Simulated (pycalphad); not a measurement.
Freezing of Al-Mn alloys with rising Mn

All values are pycalphad results on the COST 507 light-alloy database (1999) (1 atm), not direct measurements. These are 1990s assessments: newer ones move some temperatures and phases. Phase fractions are per mole of atoms.

Scheil-Gulliver runs (no diffusion in the solid, steps of 4 K) beside full equilibrium.

| alloy | liquidus (°C) | Scheil, half solid (°C) | Scheil, 80 % solid (°C) | Scheil, invariant end (°C) | liquid left at that end | equilibrium solidus (°C) |
|---|---|---|---|---|---|---|
| Al-17.27Mn (wt.%) | 885 | at the invariant end | at the invariant end | 658 | 0.55 | 658 |
| Al-24.82Mn (wt.%) | 936 | 847 | at the invariant end | 658 | 0.34 | 658 |
| Al-31.75Mn (wt.%) | 979 | 911 | at the invariant end | 658 | 0.21 | 705 |
| Al-54.67Mn (wt.%) | 1133 | 1084 | 988 | 658 | 0.03 | 1041 |
